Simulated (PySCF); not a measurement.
Gas-phase reaction: 2 BH₂F = BHF₂ + BH + H₂

Method: PySCF energies plus ideal-gas RRHO corrections (1 bar). † marks an energy on the PBE0/def2-TZVP geometry and frequencies; other levels use their own. MP2 freezes the core. 6-31G* has spherical d functions here. All species are closed-shell singlets. B3LYP is the form with VWN-RPA correlation. BH₂F: computed as isolated molecules; such fragments, hydroxides, amides, oligomers or adducts are transient or little studied in the gas. MP2 isn't extrapolated to the basis-set limit; its ΔH°(298 K) is 353.8 kJ in def2-SVP and 345.1 kJ in def2-TZVPP. The harmonic model lacks anharmonicity and excited electronic states, which grow with temperature; levels with a mode under 35 cm⁻¹ are left out.

ΔH° and ΔS° at 298 K: B3LYP/6-31G* 357 kJ, 102 J/K; BLYP/def2-TZVP† 336 kJ, 102 J/K; HF/def2-TZVP† 319 kJ, 102 J/K; MP2/def2-TZVPP† 345 kJ, 102 J/K.

Task: With the heat capacities included, give log10 K (1 bar) at 500, 600, 800, 1000, 1400 K from B3LYP/6-31G*, BLYP/def2-TZVP†, HF/def2-TZVP†, MP2/def2-TZVPP†.

Result: 
```tsv
T (K)	B3LYP/6-31G*	BLYP/def2-TZVP†	HF/def2-TZVP†	MP2/def2-TZVPP†
500	-31.8	-29.7	-27.9	-30.6
600	-25.5	-23.7	-22.2	-24.5
800	-17.6	-16.3	-15.1	-16.8
1000	-12.8	-11.8	-10.9	-12.2
1400	-7.4	-6.6	-6.0	-7.0
```
